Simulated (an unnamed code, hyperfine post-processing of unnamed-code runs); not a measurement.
# Reading the 23Na spectrum of Na3CuPCO7

Calculated values: DFT, PBEsol+U, plane-wave PAW, default files (PAW set soft_2), collinear spin, scalar-relativistic (unnamed code), contact and point-dipole shifts scaled to 320 K with Θ = 0 K (a pure Curie law); spin-only moments, above the ordering temperature.

```xyz
26
Lattice="5.4393 0.0000 0.0000 0.0000 6.3591 0.0000 -0.3391 0.0000 9.1266" Properties=species:S:1:pos:R:3 pbc="T T T"
Cu    0.2256    4.8093    6.4510
Cu    4.8746    1.6297    2.6756
P     0.0216    1.5931    5.8851
P     5.0786    4.7727    3.2415
Na    4.9677    0.1379    9.0189
Na    2.8422    2.3107    7.2841
Na    2.9361   -0.1862    5.1203
Na    2.1641    2.9934    4.0063
Na    2.2580    5.4902    1.8425
Na    0.1325    3.3175    0.1077
O     3.1044    4.9928    8.9858
O     0.9699    4.9713    8.3102
O     5.1242    2.8350    6.7825
O     4.9213    0.3457    6.6695
O     2.5648    4.6273    6.8238
O     1.5251    1.5165    5.6163
O     4.6226    1.6703    4.5725
O     0.4776    4.8499    4.5541
O     3.5751    4.6961    3.5103
O     2.5354    1.4478    2.3028
O     0.1789    3.5253    2.4571
O    -0.0240    6.0146    2.3441
O     4.1303    1.7918    0.8164
O     1.9958    1.8133    0.1408
C     2.2625    4.8769    8.0433
C     2.8377    1.6974    1.0833
```

23Na MAS at 11.7 T (131.8 MHz), 30 kHz, 320 K; contact and dipolar shift alone, no orbital or quadrupolar part; lines under 1.5 % of the strongest are left out. NMR lines, with heights relative to the strongest:

| position (ppm) | intensity |
| --- | --- |
| -372.0 | 6.4 |
| -323.0 | 2.4 |
| -144.4 | 88 |
| -95.4 | 95 |
| -54.3 | 100 |
| 83.1 | 4.8 |
| 132.1 | 2.6 |

Q: Find the isotropic shifts among the lines and assign them to the Na sites.

Sidebands are spaced by 228 ppm (the spinning rate over the resonance of 131.8 MHz). An isotropic line need not be the tallest: it is the area-weighted centre of its own family of sidebands, and the one that stays put when the rate is changed. Isotropic shifts: -144 ppm for atom 5 and the 1 atom equivalent to it (2 Cu through links of 88 to 96° (3) and 97° (1)), reduced anisotropy 218 ppm; -54 ppm for atom 6 and the 1 atom equivalent to it (4 Cu through links of 103° (1), 119° (1), 154° (1) and 174° (1)), reduced anisotropy -40 ppm; -95 ppm for atom 7 and the 1 atom equivalent to it (3 Cu through links of 86 to 91° (3) and 106° (1)), reduced anisotropy -131 ppm. The families' total areas stand as 1:1:1; where areas are equal the match rests on the calculation.

Measured cost of this study's runs, whether or not they are used above (unnamed code, Na3CuPCO7, 26 atoms), all on 4 threads of Intel Xeon Platinum 8259CL at 2.50GHz (Skylake/Cascade Lake), shared host:

| run | level | k-mesh | cutoff | runs | wall time |
| --- | --- | --- | --- | --- | --- |
| relaxation of atoms and fields at the nuclei | PBEsol+U, spin-polarised | 4×3×2 | 420 eV | 1 | 3.4 min |
| SCF and fields at the nuclei | PBEsol+U, spin-polarised | 4×3×3 | 420 eV | 3 | 44 to 70 s each |
| SCF and fields at the nuclei | r2SCAN+U, spin-polarised | 4×3×3 | 500 eV | 1 | 95 s |

[Logs are printed without paths, hosts, clocks, repeated set-up lines and the standing remarks that a program may print on its own settings, such as how far it seeks lower states.]

[Hosts, paths, dates, database ids (printed as entryN), source tags and the programs' standing remarks are cut or masked in the printed files.]
